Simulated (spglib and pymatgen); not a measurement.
## Ho₂CF₂ structure problem

The cell below is in an arbitrary setting: basis, origin, orientation and order of atoms are not standard.

```xyz
5
Lattice="3.6320 0.0000 0.0000 1.8160 3.1454 0.0000 3.6320 0.0000 6.2698" Properties=species:S:1:pos:R:3 pbc="T T T"
C      1.9745     0.3005     2.7467
F      3.7905     1.3489     5.1756
F      1.9745     2.3974     0.3179
Ho     5.6065     2.3974     4.0846
Ho     3.7905     1.3489     1.4089
```

Problem. Determine the space group and list the independent atoms.

Solution. Trigonal, point group -3m, Pearson symbol hP5; the primitive cell holds 5 atoms. Sites, in one of the equivalent choices of origin:

Space group P-3m1 (No. 164); a = b = 3.632 Å, c = 6.270 Å, α = β = 90.00°, γ = 120.00°

```csv
atom,site,symmetry,x,y,z
Ho,2d,3m.,0.3333,0.6667,0.2134
C,1a,-3m.,0.0000,0.0000,0.0000
F,2d,3m.,0.6667,0.3333,0.3874
```

The structure is the DFT-relaxed one (GGA, GGA+U or r2SCAN) of Materials Project entry mp-9006. Analysis: spglib and pymatgen, 0.01 Å.
